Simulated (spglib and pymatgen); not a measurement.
# HfTiSe$_{4}$: one structure

Space group P2/m (No. 10); a = 6.340 Å, b = 3.677 Å, c = 6.358 Å, α = 90.00°, β = 90.06°, γ = 90.00°

```csv
atom,site,symmetry,x,y,z
Hf,1f,2/m,0.0000,0.5000,0.5000
Ti,1a,2/m,0.0000,0.0000,0.0000
Se,2m,m,0.2447,0.0000,0.3246
Se,2n,m,0.7617,0.5000,0.1575
```

### Question
Treat the ions as point charges Hf +4, Ti +4, Se -2: what are the Madelung potentials and the lattice sum per formula unit?

### Answer
Ewald energy -190.53 eV per HfTiSe4 (-18383 kJ/mol). Potentials: Hf (1f) -27.36 V, Ti (1a) -28.73 V, Se (2m) 19.48 V, Se (2n) 19.69 V (zero of potential: the cell average). This is the point-charge term alone, without repulsion, polarisation or covalency.

Structure: Materials Project mp-1224218, relaxed with DFT. Worked out with spglib and pymatgen to 0.01 Å.
